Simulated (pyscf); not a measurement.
Thermochemistry of product channels of F–Al (SMILES [F][Al]) [singlet] + CH₃• (SMILES [CH3]) on the doublet surface, in kcal/mol, from CCSD(T)/def2-TZVPP + ΔMP2(QZVPP) energies (ideal gas, 1 atm, RRHO with modes under 100 cm⁻¹ raised to 100, one conformer, R ln 2 for rigid chiral ones). Optimised with ωB97X-D3(BJ)/def2-SVP in PySCF. Correlated levels are frozen-core, on RHF or UHF. ΔMP2 is the change of the MP2 total energy from the triple- to the quadruple-zeta basis.

```tsv
products	ΔE	ΔH(298 K)	ΔG(298 K)	ΔG(1200 K)
H₃C–Al (SMILES [CH3][Al]) [singlet] + F• (SMILES [F])	+88.8	+89.8	+91.2	+94.7
[H₃C–Al–F]• (SMILES [CH3][Al][F])	-33.7	-31.2	-22.8	+1.9
```

These are energies of the channels, which say nothing of barriers. The CCSD(T) − MP2 part came from the unnamed code, without density fitting, on the same reference. Left out: orbital degeneracy and the spin-orbit lowering of F.
